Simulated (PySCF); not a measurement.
Gas-phase reaction: 2 AlHCl₂ → AlCl₂ + 2 HCl + Al

Method: PySCF energies plus ideal-gas RRHO corrections (1 bar). † marks an energy on the PBE0/def2-TZVP geometry and frequencies. MP2 freezes the core. Open shells (unrestricted): AlCl₂ (multiplicity 2), Al (multiplicity 2, electronic degeneracy 6); the rest are closed-shell singlets. Spin-orbit splitting is ignored; it lowers the true energy and changes the entropy of Al. AlHCl₂: computed as isolated molecules; such fragments, hydroxides, amides, oligomers or adducts are transient or little studied in the gas. MP2 isn't extrapolated to the basis-set limit; its ΔH°(298 K) is 650.0 kJ in def2-SVP and 649.0 kJ in def2-TZVPP. The harmonic model lacks anharmonicity and excited electronic states, which grow with temperature; levels with a mode under 35 cm⁻¹ are left out.

| level | ΔE electronic, kJ | ΔH°(298 K), kJ | ΔS°(298 K), J/K | ΔG°(1400 K), kJ |
|---|---|---|---|---|
| BLYP/def2-TZVP† | 595 | 594 | 251 | 248 |
| M06-2X/def2-TZVP† | 639 | 639 | 251 | 293 |
| MP2/def2-SVP† | 650 | 650 | 251 | 303 |
| r2SCAN/def2-TZVP† | 647 | 647 | 251 | 300 |
| ωB97M-V/def2-TZVP† | 658 | 658 | 251 | 311 |
ΔH° is lowest at BLYP/def2-TZVP† and highest at ωB97M-V/def2-TZVP†. No reference value is set beside these.
